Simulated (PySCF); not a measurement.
Gas-phase reaction: 3 SeF₆ + N₂ → 3 SeF₄ + 2 NF₃

Energies from PySCF (xtb for GFN2), thermal terms from the rigid-rotor harmonic-oscillator model, ideal gas at 1 bar. † marks an energy on the PBE0/def2-TZVP geometry and frequencies; other levels use their own. MP2 and CCSD(T) freeze the core. All species are closed-shell singlets. B3LYP is the form with VWN-RPA correlation. Se: all electrons, no relativistic terms. MP2 isn't extrapolated to the basis-set limit; its ΔH°(298 K) is 976.1 kJ in def2-SVP and 997.5 kJ in def2-TZVPP. CCSD(T) isn't extrapolated to the basis-set limit. The harmonic model lacks anharmonicity and excited electronic states, which grow with temperature; levels with a mode under 35 cm⁻¹ are left out. Warning, point group unlike the PBE0 one: SeF₄ (GFN2-xTB).

```
level              ΔE electronic, kJ  ΔH°(298 K), kJ  ΔS°(298 K), J/K  ΔG°(1400 K), kJ
-----------------  -----------------  --------------  ---------------  ---------------
B3LYP/def2-TZVP†                 694             680              323              243
BLYP/def2-TZVP†                  558             543              323              106
CCSD(T)/def2-SVP†                882             867              323              431
GFN2-xTB                         345             341              269               -6
MP2/def2-SVP†                    991             976              323              540
PBE/def2-SVP                     648             632              325              193
PBE/def2-TZVP†                   624             609              323              172
```
ΔH° is lowest at GFN2-xTB and highest at MP2/def2-SVP†. No reference value is set beside these.
